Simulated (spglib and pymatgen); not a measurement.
Cs3PdF5 in P4/mbm

Space group P4/mbm (No. 127); a = b = 7.8720 Å, c = 6.6406 Å, α = β = γ = 90.00°

```json
[
 {"atom": "Cs", "site": "4h", "symmetry": "m.2m", "x": "0.1763", "y": "0.3237", "z": "0.5000"},
 {"atom": "Cs", "site": "2a", "symmetry": "4/m..", "x": "0.0000", "y": "0.0000", "z": "0.0000"},
 {"atom": "Pd", "site": "2d", "symmetry": "m.mm", "x": "0.0000", "y": "0.5000", "z": "0.0000"},
 {"atom": "F", "site": "2b", "symmetry": "4/m..", "x": "0.5000", "y": "0.5000", "z": "0.5000"},
 {"atom": "F", "site": "8k", "symmetry": "..m", "x": "0.3723", "y": "0.1277", "z": "0.2052"}
]
```

The cell is strained by +3 % along [010]; perpendicular directions and fractional coordinates are kept.

Task: Which space group has the crystal after this change?

Result: Orthorhombic, point group mmm (order 8, from 16), Pearson symbol oP18. Geometry alone; nothing is said of energy. Sites in one of the equivalent settings:

Space group Pbam (No. 55); a = 7.872 Å, b = 8.108 Å, c = 6.641 Å, α = 90.00°, β = 90.00°, γ = 90.00°

| atom | site | symmetry | x | y | z |
|---|---|---|---|---|---|
| Cs | 4h | ..m | 0.1763 | 0.3237 | 0.5000 |
| Cs | 2a | ..2/m | 0.0000 | 0.0000 | 0.0000 |
| Pd | 2c | ..2/m | 0.0000 | 0.5000 | 0.0000 |
| F | 2b | ..2/m | 0.5000 | 0.5000 | 0.5000 |
| F | 8i | 1 | 0.3723 | 0.1277 | 0.2052 |

Coordinates from mp-1213701 of the Materials Project (computed, not measured). By spglib and pymatgen, symprec 0.01 Å.
